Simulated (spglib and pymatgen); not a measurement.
An unreduced description of a crystal follows.

```xyz
6
Lattice="-3.3818 1.2773 -1.5095 8.0593 3.8975 -4.5907 3.8435 1.5419 -7.3057" Properties=species:S:1:pos:R:3 pbc="T T T"
Br     2.5975     1.1979    -3.7281
Br     5.9670     2.8818    -4.7686
Eu     7.8174     3.6241    -8.2858
Eu     4.5906     1.9975    -7.5166
O     -0.3843     1.3186    -2.0290
O      5.5671     4.0383    -7.9772
```

Find the space group, the conventional cell and the occupied Wyckoff positions.

Tetragonal, point group 4/mmm, Pearson symbol tP6; the primitive cell holds 6 atoms. Sites, in one of the equivalent choices of origin:

Space group P4/nmm, origin choice 1 (No. 129); a = b = 3.9175 Å, c = 8.3978 Å, α = β = γ = 90.00°

```json
[
 {"atom": "Eu", "site": "2c", "symmetry": "4mm", "x": "0.5000", "y": "0.0000", "z": "0.1456"},
 {"atom": "Br", "site": "2c", "symmetry": "4mm", "x": "0.0000", "y": "0.5000", "z": "0.3359"},
 {"atom": "O", "site": "2a", "symmetry": "-4m2", "x": "0.0000", "y": "0.0000", "z": "0.0000"}
]
```

The structure is the DFT-relaxed one (GGA, GGA+U or r2SCAN) of Materials Project entry mp-504727. By spglib and pymatgen, symprec 0.01 Å.
